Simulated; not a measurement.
Molecule: ScI, charge 0, multiplicity 1. SMILES: [Sc][I]
Coordinates optimised at B3LYP-D3(BJ)/def2-TZVP:
```
Sc
I 1 2.6101
```

### Question
Give the harmonic wavenumbers at B3LYP-D3(BJ)/def2-TZVP (finite differences of forces, unscaled).

### Answer
274 cm⁻¹. Zero-point energy 0.4 kcal/mol.

### Question
From these and the geometry, give the ideal-gas thermochemistry at 298.15 K and 1 atm (rigid rotor, harmonic oscillator).

### Answer
Point group C∞v, rotational symmetry number 1. Rotational constants 2.235, 2.235 GHz. S(trans) 41.33, S(rot) 17.75, S(vib) 1.57, S(elec, spin only) 0.00, S 60.6 cal/(mol K). H(298) - H(0) 2.36 kcal/mol; G - E(el) -15.3 kcal/mol.
